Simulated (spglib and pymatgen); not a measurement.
# Dy(Co2B)6 in R-3m

```cif
data_B18Co36Dy3
_chemical_formula_sum 'Dy3 Co36 B18'
_space_group_name_H-M_alt 'R-3m :H'
_space_group_IT_number 166
_space_group_name_Hall '-R 3 2"'
_cell_length_a 9.37908
_cell_length_b 9.37908
_cell_length_c 7.40872
_cell_angle_alpha 90.000
_cell_angle_beta 90.000
_cell_angle_gamma 120.000
loop_
_atom_site_label
_atom_site_type_symbol
_atom_site_symmetry_multiplicity
_atom_site_Wyckoff_symbol
_atom_site_fract_x
_atom_site_fract_y
_atom_site_fract_z
_atom_site_occupancy
Dy1 Dy 3 a 0.00000 0.00000 0.00000 1
Co1 Co 18 g 0.36745 0.36745 0.50000 1
Co2 Co 18 h 0.09003 0.18005 0.36622 1
B1 B 18 h 0.18533 0.37067 0.04688 1
```

Question: Do the factor-group analysis of the Γ-point phonons.

Answer: Point group -3m, 19 atoms in the primitive cell, 57 modes. Γ = 5A1g + 4A2g + 9Eg + 3A1u + 7A2u + 10Eu. Acoustic: A2u + Eu. IR active: 6A2u + 9Eu. Raman active: 5A1g + 9Eg. Silent: 4A2g + 3A1u. (Labels as in phonopy's character tables, standard setting.)

The structure is the DFT-relaxed one (GGA, GGA+U or r2SCAN) of Materials Project entry mp-1106057. By spglib and pymatgen, symprec 0.01 Å.
